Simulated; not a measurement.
Output of an unnamed-code run (abridged):

```
WARN dft: RAYON_NUM_THREADS=1 ignored (pool sized by the plan → 1); use --threads N
basis.fft_grid_basis auto: the FFT boxes are laid along the combinations [[1, 0, -1], [0, 1, -1], [0, 0, 1]] of the cell's own vectors, 2.885, 2.885 and 6.230 …
Pseudopotentials: kind: paw
Pseudopotential: Co, paw, valence charge 17
Pseudopotential: Pd, paw, valence charge 18
Pseudopotential: O, paw, valence charge 6
Crystal: 4 atoms, lattice volume = 43.275 Å³
Basis set: ecut = 420.4159175005146 eV, 855 PW (Γ), FFT grids on a1−a3, a2−a3, a3, exchange–correlation on 40×40×90 points (8 copies of the dense FFT grid, shifted against one another)
Bands: 30, of which v1, the nominal top of the filled ones, is band 24 counted from 1 (23 counted from 0)
Symmetry: 12 space group operations
Space group: R-3m (ITA 166), of the structure as read, at distance tolerance 3.5e-5 Å
Magnetic group: BNS 166.97 (UNI 1327), of the structure as read, at distance tolerance 3.5e-5 Å
k-points: 231 of 2197
Initial density: superposition of atomic densities (chi_scale 0.1, normalization cell, long waves kept (reshape's long-wave potential 0.32 eV rms))
Starting moments: Σ|m| = 3 μB on 1 of 4 sites
Initial wavefunctions: pseudopotential atomic-orbital guess
Eigensolver: davidson
Functional: x = pbe(κ = 0.804, μ = 0.2195149727645171), c = pbe(β = 0.06672455060314922)
SCF iter   1: F=—  HF=-13231.606176 eV  |F-HF|=—  |Δ(HF+E_count)|=         —  Δρ=2.45e-1 (↑1.03e-1 ↓2.45e-1)  dr2=2.24e1  dr2_m=9.83e0  M=0.405 μB ∫|m|=0.785 μB  β_m=0.30  ethr=3.10e-3  ⟨swp⟩=5.4  Hψ=48583  notcnv=0
Mixer restart at iter 1: flushing history
all-band conjugate gradients solve this SCF's bands
preconditioner: auto → Kerker (q_TF=auto, 2.766 Å⁻¹)
spin=Collinear: Kerker preconditioning applied to the charge; magnetization (m = ρ↑ − ρ↓) channel mixes plain (no charge-response kernel on spin).
SCF iter   2: F=—  HF=-13232.868205 eV  |F-HF|=—  |Δ(HF+E_count)|=    1.26e0  Δρ=1.56e-1 (↑1.36e-1 ↓1.56e-1)  dr2=1.73e0  dr2_m=7.99e0  M=0.075 μB ∫|m|=0.336 μB  β_m=0.57  ethr=3.10e-3  ⟨swp⟩=3.0  Hψ=30883  notcnv=0  defer=686
SCF iter   3: F=—  HF=-13232.602641 eV  |F-HF|=—  |Δ(HF+E_count)|=   2.66e-1  Δρ=8.46e-2 (↑2.69e-2 ↓8.46e-2)  dr2=6.42e0  dr2_m=4.73e-1  M=0.217 μB ∫|m|=0.333 μB  β_m=0.59  ethr=3.10e-3  ⟨swp⟩=2.5  Hψ=28033  notcnv=0  defer=749
SCF iter   4: F=—  HF=-13232.299500 eV  |F-HF|=—  |Δ(HF+E_count)|=   3.03e-1  Δρ=1.23e-2 (↑1.13e-2 ↓1.23e-2)  dr2=1.48e-1  dr2_m=5.26e-3  M=0.014 μB ∫|m|=0.045 μB  β_m=0.65  ethr=3.10e-3  ⟨swp⟩=3.1  Hψ=26981  notcnv=0  defer=718
SCF iter   5: F=—  HF=-13232.327556 eV  |F-HF|=—  |Δ(HF+E_count)|=   2.81e-2  Δρ=4.21e-3 (↑4.21e-3 ↓4.03e-3)  dr2=2.34e-2  dr2_m=9.41e-4  M=0.010 μB ∫|m|=0.031 μB  β_m=0.82  ethr=3.14e-4  ⟨swp⟩=2.3  Hψ=23640  notcnv=0  defer=694
SCF iter   6: F=—  HF=-13232.339958 eV  |F-HF|=—  |Δ(HF+E_count)|=   1.24e-2  Δρ=5.43e-3 (↑5.43e-3 ↓3.31e-3)  dr2=2.30e-2  dr2_m=5.10e-4  M=0.002 μB ∫|m|=0.009 μB  β_m=0.86  ethr=4.98e-5  ⟨swp⟩=2.3  Hψ=22599  notcnv=0  defer=694
SCF iter   7: F=—  HF=-13232.339895 eV  |F-HF|=—  |Δ(HF+E_count)|=   6.32e-5  Δρ=1.58e-3 (↑1.58e-3 ↓5.87e-4)  dr2=1.74e-3  dr2_m=2.25e-4  M=0.001 μB ∫|m|=0.004 μB  β_m=0.84  ethr=4.89e-5  ⟨swp⟩=2.2  Hψ=18074  notcnv=0  defer=696
   [... 2 lines left out ...]
SCF iter  10: F=—  HF=-13232.340298 eV  |F-HF|=—  |Δ(HF+E_count)|=   4.77e-4  Δρ=8.82e-5 (↑5.73e-5 ↓8.82e-5)  dr2=2.25e-6  dr2_m=1.59e-6  M=-0.000 μB ∫|m|=0.000 μB  β_m=0.96  ethr=2.28e-8  ⟨swp⟩=2.0  Hψ=21470  notcnv=0  defer=693
SCF iter  11: F=—  HF=-13232.340299 eV  |F-HF|=—  |Δ(HF+E_count)|=   5.16e-7  Δρ=1.64e-5 (↑1.64e-5 ↓6.92e-6)  dr2=1.79e-7  dr2_m=1.76e-8  M=-0.000 μB ∫|m|=0.000 μB  β_m=0.95  ethr=4.80e-9  ⟨swp⟩=2.2  Hψ=20182  notcnv=0  defer=693
SCF iter  12: F=—  HF=-13232.340299 eV  |F-HF|=—  |Δ(HF+E_count)|=   6.95e-8  Δρ=8.00e-6 (↑8.00e-6 ↓6.56e-6)  dr2=9.75e-8  dr2_m=2.00e-9  M=-0.000 μB ∫|m|=0.000 μB  β_m=0.90  ethr=3.81e-10  ⟨swp⟩=2.0  Hψ=18968  notcnv=0  defer=693
SCF iter  13: F=—  HF=-13232.340299 eV  |F-HF|=—  |Δ(HF+E_count)|=   2.86e-9  Δρ=3.31e-6 (↑3.31e-6 ↓2.18e-6)  dr2=1.10e-8  dr2_m=5.17e-10  M=-0.000 μB ∫|m|=0.000 μB  β_m=0.94  ethr=2.07e-10  ⟨swp⟩=1.0  Hψ=13860  notcnv=0  defer=693
SCF iter  14: F=—  HF=-13232.340299 eV  |F-HF|=—  |Δ(HF+E_count)|=  4.31e-10  Δρ=5.98e-7 (↑2.85e-7 ↓5.98e-7)  dr2=2.75e-10  dr2_m=3.14e-11  M=-0.000 μB ∫|m|=0.000 μB  β_m=0.97  ethr=2.33e-11  ⟨swp⟩=2.3  Hψ=19054  notcnv=0  defer=693
SCF iter  15: F=-13232.340299 eV  HF=-13232.340299 eV  |F-HF|=4.04e-10  |Δ(HF+E_count)|=  3.64e-11  Δρ=5.18e-7 (↑4.88e-7 ↓5.18e-7)  dr2=4.06e-10  dr2_m=4.08e-12  M=-0.000 μB ∫|m|=0.000 μB  ethr=1.00e-12  ⟨swp⟩=6.6  Hψ=48964  notcnv=0
SCF 1 converged in 15 iterations: F = -13232.340299 eV  dr2 = 4.06e-10
WARN: the starting moments were not kept: the SCF closed with an absolute magnetisation of 2.4e-6 μB, where they sum to 3 μB in size (1 site) …
SCF converged after 15 iterations
Magnetization: -0.0000 μB (23.5000 up, 23.5000 down)
Absolute magnetization: 0.0000 μB (∫|ρ↑−ρ↓|, with the PAW one-centre terms)
Spin contamination: 0.0000 ħ² per cell (⟨S²⟩ above its minimum at these occupations)
Per-site moments (μB) at R_I (Å): [(9.809284404730959e-9, 0.7963692889280686), (-1.6440527032166938e-6, 0.8355438298671757), (6.28851673330073e-8, 0.7963692889280689), (6.288516752023367e-8, 0.7963692889280686)]
Free energy (F): -13232.340299 eV
Harris-Foulkes:  -13232.340299 eV  (|F-HF|=4.04e-10)
Internal energy: -13232.333766 eV  (E = F + TS)
E sigma→0 (E₀):  -13232.337032 eV
Entropy (-TS):   -0.006533 eV (-1.633 meV/atom)
Fermi energy:    13.614165 eV
--- Per-component energies (eV) ---
  E_band       = -536.902137
  E_kinetic    = 1071.563149
  E_local      = -6058.910634  (includes V_loc(G=0)·N_el)
  E_nonlocal   = 910.443654
  E_hartree    = 2537.913827
  E_xc         = -370.957474
  E_vxc        = -472.711396  (∫ρ·V_xc dr)
  E_paw        = -5705.426666  (= ΣΔE_a)
  E_vpaw       = -1063.115346  (= ΣTr[D̂ρ^β])
  E_aug_tail   = 0.001795  (compensation charges beyond the density's cutoff)
  E_ewald      = -5616.961415
  E_smearing   = -0.006533  (= −TS)
  E_closure    = -0.000000  (closes the sum)
  Σ components = -13232.340299   (vs F -13232.340299, Δ=0.00e0)
--- Forces (eV/Å), atoms counted from 1 ---
  atom   1  Co     0.00000000     0.00000000     0.00000000
  atom   2  Pd    -0.00000000     0.00000000    -0.00000000
  atom   3  O      0.00000000    -0.00000001    -0.23528724
  atom   4  O     -0.00000000     0.00000001     0.23528724
  max |Σ_I F_I| component: 5.55e-17 eV/Å
--- Stress (GPa, compression-positive) ---
       -4.762182       0.000000       0.000000
        0.000000      -4.762182      -0.000000
        0.000000      -0.000000      -6.011216
  P = ⅓ Tr σ = -5.1785 GPa (-51.785 kbar)
  The stress holds the Pulay correction. Without it, at fixed plane waves, as pw.x and ABINIT print it: P = -5.6035 GPa
--- Band table (eV; the first three rows and the last of 462) ---
  k-point 0 ↑: bands = ["-81.6970", "-70.6409", "-44.9897", "-44.9897", "-44.9277", "-36.7320", "-36.0794", "-36.0794", "-6.9040", "-5.1460", "5.5214", "7.8965", "7.8965", "8.9271", "9.9609", "10.9976", "10.9976", "11.3043", "11.3043", "12.0872", [...]
  k-point 1 ↑: bands = ["-81.6967", "-70.6399", "-44.9931", "-44.9905", "-44.9271", "-36.7308", "-36.0900", "-36.0821", "-6.8407", "-5.1419", "5.5941", "7.7343", "7.9299", "9.0372", "10.1087", "10.6494", "10.7907", "11.2592", "11.4153", "12.0275", [...]
  k-point 2 ↑: bands = ["-81.6959", "-70.6370", "-45.0025", "-44.9928", "-44.9257", "-36.7273", "-36.1193", "-36.0894", "-6.6596", "-5.1324", "5.7974", "7.4012", "8.0229", "9.1740", "10.0126", "10.3926", "10.4140", "11.1627", "11.6996", "11.7965", [...]
  k-point 230 ↓: bands = ["-81.6967", "-70.6399", "-44.9931", "-44.9905", "-44.9271", "-36.7308", "-36.0900", "-36.0821", "-6.6953", "-5.3667", "6.7254", "7.5560", "8.0332", "8.5477", "9.1978", "10.0748", "10.2885", "11.2513", "11.4106", "12.1948", [...]
```

The structure:

```xyz
4
Lattice="1.4426 0.8329 6.0030 -1.4426 0.8329 6.0030 0.0000 -1.6657 6.0030" Properties=species:S:1:pos:R:3 pbc="T T T"
Co     0.0000     0.0000     9.0046
Pd     0.0000     0.0000     0.0000
O      0.0000     0.0000    15.9836
O      0.0000     0.0000     2.0256
```
Moments meant for the start (each program seeds them in its own way; μB, in the order of the atoms Co Pd O O): 3.0 0.0 0.0 0.0.

What input produced this log?

Other spellings and defaults could give the same log, and not every line can be read from it. The input that was run (DFT, PBE, plane waves, PAW files):

Input for the unnamed code:
```yaml
# CoPdO2
crystal:
  lattice:
    - [1.442571, 0.832869, 6.003049]
    - [-1.442571, 0.832869, 6.003049]
    - [0.000000, -1.665737, 6.003049]
  atoms:
    - { symbol: Co, position: [0.500000, 0.500000, 0.500000], spin: 3.0 }
    - { symbol: Pd, position: [0.000000, 0.000000, 0.000000] }
    - { symbol: O, position: [0.887526, 0.887526, 0.887526] }
    - { symbol: O, position: [0.112474, 0.112474, 0.112474] }
basis:
  ecutwfc: 30.9 Ry
kpoints:
  mp_grid:
    grid: [13, 13, 13]
hamiltonian:
  xc: pbe
  pseudopotentials:
    paw: { folder: ./paw }
    kind: paw
magnetization:
  spin_polarized: true
scf:
  occupations:
    method: gaussian
    width: 0.0073 Ry
output:
  forces: true
  eigenvalues: true
  stress: true
```

The starting cell comes from a database of computed structures (which also holds hypothetical and non-ambient phases and stackings), without a prior relaxation at this level. Its lattice was rescaled by a random factor within 2.5 % of one. The starting moments vanished: the run ended non-magnetic, which need not be the lowest state. The program warned that a starting moment was not kept. With a pressure of about -5 GPa the cell is away from its equilibrium volume at this level. The unnamed code's pressure includes its estimate of the finite-basis (Pulay) stress.

The unnamed code is an electronic-structure program.
